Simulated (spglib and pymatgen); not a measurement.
Space group P-6m2 (No. 187); a = b = 7.1526 Å, c = 3.8093 Å, α = β = 90.00°, γ = 120.00°

```
atom  site  symmetry       x       y       z
----  ----  --------  ------  ------  ------
Ho      1a      -6m2  0.0000  0.0000  0.0000
Ge      3k       mm2  0.3932  0.1966  0.5000
Ge      1c      -6m2  0.3333  0.6667  0.0000
Rh      3j       mm2  0.5333  0.0666  0.0000
Rh      3k       mm2  0.1984  0.3968  0.5000
```

Generate every atomic position in the conventional cell.

11 atoms, in fractional coordinates:

```
atom       x       y       z
----  ------  ------  ------
Ho    0.0000  0.0000  0.0000
Ge    0.3932  0.1966  0.5000
Ge    0.8034  0.1966  0.5000
Ge    0.8034  0.6068  0.5000
Ge    0.3333  0.6667  0.0000
Rh    0.5333  0.0666  0.0000
Rh    0.5333  0.4667  0.0000
Rh    0.9334  0.4667  0.0000
Rh    0.1984  0.3968  0.5000
Rh    0.1984  0.8016  0.5000
Rh    0.6032  0.8016  0.5000
```

The structure is the DFT-relaxed one (GGA, GGA+U or r2SCAN) of Materials Project entry mp-1095528. (spglib and pymatgen; tolerance 0.01 Å.)
